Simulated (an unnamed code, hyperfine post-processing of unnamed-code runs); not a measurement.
# 87Rb NMR of paramagnetic Rb2NiO2, part 2 of 2

Aim: the shifts that the unpaired electrons of Ni give to the NMR lines of 87Rb and 17O in Rb2NiO2 at 320 K.

DFT, r2SCAN, plane-wave PAW, default files, collinear spin, scalar-relativistic.

So far: The structure; The ferromagnetic state.

## (2) The ferromagnetic state (continued)

Spin density in the ac plane at fractional y = 0.000, with atoms of Ni within 0.2 Å of it.

Values in e/Å³, 10 rows by 16 columns, each cell a mean:
```
1.2 0.1 0.0 0.0 0.0 0.0 0.1 1.1 1.2 0.1 0.0 0.0 0.0 0.0 0.1 1.1
0.0 0.0 0.0 0.0 0.0 0.0 0.0 0.0 0.0 0.0 0.0 0.0 0.0 0.0 0.0 0.0
0.0 0.0 0.0 0.0 0.0 0.0 0.1 0.2 0.0 0.0 0.0 0.0 0.0 0.0 0.1 0.2
0.0 0.0 0.0 0.0 0.0 0.0 0.0 0.0 0.0 0.0 0.0 0.0 0.0 0.0 0.0 0.0
0.0 0.0 0.0 0.0 0.0 0.0 0.0 0.0 0.0 0.0 0.0 0.0 0.0 0.0 0.0 0.0
0.0 0.0 0.0 0.0 0.0 0.0 0.0 0.0 0.0 0.0 0.0 0.0 0.0 0.0 0.0 0.0
0.0 0.0 0.0 0.0 0.0 0.0 0.0 0.0 0.0 0.0 0.0 0.0 0.0 0.0 0.0 0.0
0.1 0.1 0.0 0.0 0.0 0.0 0.0 0.0 0.1 0.1 0.0 0.0 0.0 0.0 0.0 0.0
0.0 0.0 0.0 0.0 0.0 0.0 0.0 0.0 0.0 0.0 0.0 0.0 0.0 0.0 0.0 0.0
2.5 0.3 0.0 0.0 0.0 0.0 0.0 0.9 2.5 0.3 0.0 0.0 0.0 0.0 0.0 0.9
```
Columns run along a (8.3 Å), rows up along c (7.2 Å). Atoms in or near the plane, at fractional coordinates: Ni at (0.00, 0.00), Ni at (0.50, 0.00).

## (3) Reversing single moments

Above the ordering point the moments are not free: their couplings set the Weiss constant, which scales every shift. Reversing one ion measures these couplings, and shows at once how much of each shift that ion sends.

Contents of input.yaml:

```yaml
crystal:
  lattice:
    - [0.0, -8.332, 0.0]
    - [4.166, 0.0, 0.0]
    - [-2.083, 2.083, 6.573]
  atoms:
    - { symbol: Rb, position: [0.3261515514, 0.6523018188, 0.3046036375] }
    - { symbol: Rb, position: [0.8261515514, 0.6523018188, 0.3046036375] }
    - { symbol: Rb, position: [0.1738484486, 0.3476981812, 0.6953963625] }
    - { symbol: Rb, position: [0.6738484486, 0.3476981812, 0.6953963625] }
    - { symbol: Ni, position: [0.0, 0.0, 0.0], spin: -1.3 }
    - { symbol: Ni, position: [0.5, 0.0, 0.0], spin: 1.3 }
    - { symbol: O, position: [0.4358971785, 0.8717972961, 0.7435945923] }
    - { symbol: O, position: [0.9358971785, 0.8717972961, 0.7435945923] }
    - { symbol: O, position: [0.0641028215, 0.1282027039, 0.2564054077] }
    - { symbol: O, position: [0.5641028215, 0.1282027039, 0.2564054077] }
magnetization:
  spin_polarized: true
kpoints:
  mp_grid: { grid: [3, 6, 6] }
scf:
  lower_state_search: "off"
  occupations: { method: fermi_dirac, width: 0.02 }
hamiltonian:
  xc: r2scan
output:
  efg:
    contact_densities: true
    quadrupole_moments_barn: { Rb: 0.1335, Ni: 0.162, O: -0.02558 }
  forces: false
```

Started as:

```bash
$ dft run input.yaml --threads 4 --pin off --max-ram 8192MiB --backend cpu --events-out ev --progress --plain --runs-dir out
```

Numbers of over 12 decimals in the logs are rounded to 6 here.

What it wrote:

```text
[a pick of lines, long numbers rounded; other set-up, energy and force rows are left out]
[...]
atom   1  Rb V_zz =    +3.564863   η = 0.0136   by run symmetry: allowed   C_q = +11.5074 MHz
[...]
atom   2  Rb V_zz =    +3.564863   η = 0.0136   by run symmetry: allowed   C_q = +11.5074 MHz
[...]
atom   3  Rb V_zz =    +3.564863   η = 0.0136   by run symmetry: allowed   C_q = +11.5074 MHz
[...]
atom   4  Rb V_zz =    +3.564863   η = 0.0136   by run symmetry: allowed   C_q = +11.5074 MHz
[...]
atom   5  Ni V_zz =    +0.872583   η = 0.0180   by run symmetry: allowed   C_q = +3.4180 MHz
[...]
atom   6  Ni V_zz =    +0.872583   η = 0.0180   by run symmetry: allowed   C_q = +3.4180 MHz
[...]
atom   7  O  V_zz =    -1.416693   η = 0.0248   by run symmetry: allowed   C_q = +0.8763 MHz
[...]
atom   8  O  V_zz =    -1.416693   η = 0.0248   by run symmetry: allowed   C_q = +0.8763 MHz
[...]
atom   9  O  V_zz =    -1.416693   η = 0.0248   by run symmetry: allowed   C_q = +0.8763 MHz
[...]
atom  10  O  V_zz =    -1.416693   η = 0.0248   by run symmetry: allowed   C_q = +0.8763 MHz
[...]
```

Run time: 39 s. Hardware: 4 threads of Arm Neoverse V1, shared host; peak memory 1.6 GiB; 2.5 min of CPU time.

The parallel state has -27079.4854 eV at zero smearing. Each flip reverses one ion with all its periodic images. It gives an energy and, by half the change of the contact field, the share of that set of ions in each shift at 320 K (ppm; atoms of one site can get unlike shares):

```csv
atom reversed,energy (eV),change (meV),Rb,O
Ni5,-27079.4949,-9.4,-2160 / -1240,-31 / 8160
```

In mean-field theory Θ = ΔE (S + 1) / (6 S k_B): Θ = -36 K. Couplings between an ion and its own images are missing, and in this cell images lie no farther than 1.2 times the shortest distance between magnetic ions, so couplings that may matter are lost and this Θ is not relied on. Θ = 0 is used for the shifts.

## (4) Other levels of theory

Spin transfer to the ligands hangs on how far the functional delocalises the open shell, so other levels show how much the fields depend on it.

Contact fields (T) with all moments parallel; times on 4 threads of Arm Neoverse V1, shared host. HSE06 ran on a 2×4×4 mesh, against 3×6×6 for the first row. r2SCANh ran on a 2×4×4 mesh, against 3×6×6 for the first row. Each level takes the cutoff that its files ask for.

```csv
level,moment (μB),time,Rb,O
r2SCAN,4.00,54 s,-1.21,2.90
PBEsol +U Ni 4 eV,4.00,34 s,-0.183,0.596
LDA +U Ni 5 eV,4.00,35 s,-0.0663,0.385
HSE06,4.00,3.2 min,-2.02,2.16
r2SCANh,4.00,4 min,-1.94,3.16
```

## (5) Scaling to the paramagnet

The shift is δ = B · g μB (S + 1) / (3 k_B (T − Θ)) with g = 2; at 320 K and Θ = 0 K one tesla gives 2799 ppm. The anisotropy is a sum over point dipoles on the Ni ions, scaled alike; on atoms bound to Ni, spin in their own p shell adds an anisotropy that this leaves out.

```csv
site,nucleus,δ_iso (ppm),with the calculated Θ,reduced anisotropy (ppm),asymmetry
Rb,87Rb,-3400,-3050,65,0.00
O,17O,8130,7300,2100,0.00
```

The reduced anisotropy is δ_zz − δ_iso, with zz the principal value farthest from δ_iso. The Weiss constant adds its own doubt: exchange couplings from semilocal functionals can miss even their sign, and a Θ lower by 100 K would lower every shift by 24 %.

## (6) Results

```yaml
spin_of_ni: 1.00
weiss_constant_mean_field_rough_not_used: -36 K
87rb_contact_shift_at_320_k_theta_0_k: -3400 ppm
17o_contact_shift_at_320_k_theta_0_k: 8130 ppm
```

At 320 K the Ni moments shift 87Rb on Rb by -3400 ppm and 17O on O by 8130 ppm, scaled with a pure Curie law. No measured Weiss constant is at hand, and the one from single flips is too rough to scale with, so the shifts are given for a pure Curie law; each 30 K of Θ would move them by about 9 %. The flip reverses only 2 of the 4 nearest couplings; if all are alike and farther ones are small, Θ would be near -73 K, and at 320 K every shift would be 0.81 times the value at Θ = 0. The calculated Θ of -36 K would multiply them by 0.90. Over the levels shown that keep the moment, the field at Rb runs from -2.02 T (HSE06) to -0.0663 T (LDA +U Ni 5 eV). 2 further runs of this session (trial settings, or flips that did not finish) are not shown. All this holds only well above the ordering temperature and the strongest exchange, neither of which is computed. The orbital (chemical) shift and the pseudocontact shift from g anisotropy are not included. For anions bound to the magnetic ion the point-dipole anisotropy lacks the spin in their own p orbitals, and their lines are broad and relax fast. On O total and valence fields differ by over a quarter of the total (by up to 1.8 times the total); that core part hangs on the functional and on the program's treatment of the cores, and where it exceeds the total neither size nor sign of the shift is settled. The dipole sum is for a spherical crystallite; bulk susceptibility, which broadens real lines, and quadrupolar couplings are left out.

[Logs are printed without paths, hosts, clocks, repeated set-up lines and the standing remarks that a program may print on its own settings, such as how far it seeks lower states.]

[Hosts, paths, dates, database ids (printed as entryN), source tags and the programs' standing remarks are cut or masked in the printed files.]
